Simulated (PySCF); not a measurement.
Gas-phase reaction: 2 WO3 + 2 F2 = 2 WO2F2 + O2

Computed with PySCF and rigid-rotor harmonic-oscillator thermochemistry at 1 bar. † marks an energy on the PBE0/def2-TZVP geometry and frequencies; other levels use their own. MP2 freezes the core. Open shells (unrestricted): O2 (multiplicity 3); the rest are closed-shell singlets. W: scalar-relativistic def2 core potential, no spin-orbit coupling. WO2F2: computed as isolated molecules; such fragments, hydroxides, amides, oligomers or adducts are transient or little studied in the gas. MP2 isn't extrapolated to the basis-set limit.

```tsv
level	ΔH°(298 K), kJ
BLYP/def2-TZVP†	(withheld)
HF/def2-TZVP†	-1622
M06-2X/def2-TZVP†	-1418
MP2/def2-TZVPP†	-1339
PBE/def2-SVP	(withheld)
r2SCAN/def2-TZVP†	-1400
ωB97X-V/def2-TZVP†	(withheld)
```

**Question.** Complete the blanks.

**Answer.** 
- BLYP/def2-TZVP†, ΔH°(298 K), kJ: -1300
- PBE/def2-SVP, ΔH°(298 K), kJ: -1332
- ωB97X-V/def2-TZVP†, ΔH°(298 K), kJ: -1426
